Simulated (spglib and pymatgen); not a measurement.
```yaml
crystal:
  lattice:
    - [2.06512, -6.56436, 0.00000]
    - [2.06512, 6.56436, 0.00000]
    - [0.00000, 0.00000, 9.23974]
  atoms:
    - { symbol: Nd, position: [0.25769, 0.74231, 0.75000] }
    - { symbol: Nd, position: [0.74231, 0.25769, 0.25000] }
    - { symbol: Br, position: [0.64826, 0.35174, 0.93402] }
    - { symbol: Br, position: [0.35174, 0.64826, 0.06598] }
    - { symbol: Br, position: [0.35174, 0.64826, 0.43402] }
    - { symbol: Br, position: [0.64826, 0.35174, 0.56598] }
    - { symbol: Br, position: [0.08558, 0.91442, 0.25000] }
    - { symbol: Br, position: [0.91442, 0.08558, 0.75000] }
```

Question: Convert this structure to an XYZ file.

Answer: 
```xyz
8
Lattice="2.0651 -6.5644 0.0000 2.0651 6.5644 0.0000 0.0000 0.0000 9.2397" Properties=species:S:1:pos:R:3 pbc="T T T"
Nd     2.0651     3.1812     6.9298
Nd     2.0651    -3.1812     2.3099
Br     2.0651    -1.9465     8.6301
Br     2.0651     1.9465     0.6096
Br     2.0651     1.9465     4.0102
Br     2.0651    -1.9465     5.2295
Br     2.0651     5.4408     2.3099
Br     2.0651    -5.4408     6.9298
```

Coordinates from mp-27975 of the Materials Project (computed, not measured). Worked out with spglib and pymatgen to 0.01 Å.
